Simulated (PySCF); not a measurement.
Gas-phase reaction: 2 SiCl2F2 → SiF4 + 4 Cl + Si

Computed with PySCF (xtb for GFN2) and rigid-rotor harmonic-oscillator thermochemistry at 1 bar. † marks an energy on the PBE0/def2-TZVP geometry and frequencies; other levels use their own. MP2 freezes the core. 6-31G* has spherical d functions here. Open shells (unrestricted): Cl (multiplicity 2, electronic degeneracy 6), Si (multiplicity 3, electronic degeneracy 9); the rest are closed-shell singlets. GFN2 has no spin-polarisation term. Spin-orbit splitting is ignored; it lowers the true energy and changes the entropy of Cl, Si. B3LYP is the form with VWN-RPA correlation. MP2 isn't extrapolated to the basis-set limit; its ΔH°(298 K) is 1491.7 kJ in def2-SVP and 1626.3 kJ in def2-TZVPP. The harmonic model lacks anharmonicity and excited electronic states, which grow with temperature; levels with a mode under 35 cm⁻¹ are left out.

```
level               ΔE electronic, kJ  ΔH°(298 K), kJ  ΔS°(298 K), J/K  ΔG°(2500 K), kJ
------------------  -----------------  --------------  ---------------  ---------------
B3LYP/6-31G*                     1475            1468              479              265
GFN2-xTB                         1530            1525              470              350
HF/def2-TZVP†                    1183            1176              479              -29
M06-2X/def2-TZVP†                1616            1609              479              404
MP2/def2-SVP†                    1499            1492              479              287
MP2/def2-TZVPP†                  1634            1626              479              421
PBE/def2-TZVP†                   1620            1612              479              407
PBE0/def2-QZVP†                  1599            1591              479              386
r2SCAN/def2-TZVP†                1634            1626              479              421
ωB97M-V/def2-TZVP†               1634            1626              479              422
```
ΔH° is lowest at HF/def2-TZVP† and highest at ωB97M-V/def2-TZVP†. No reference value is set beside these.
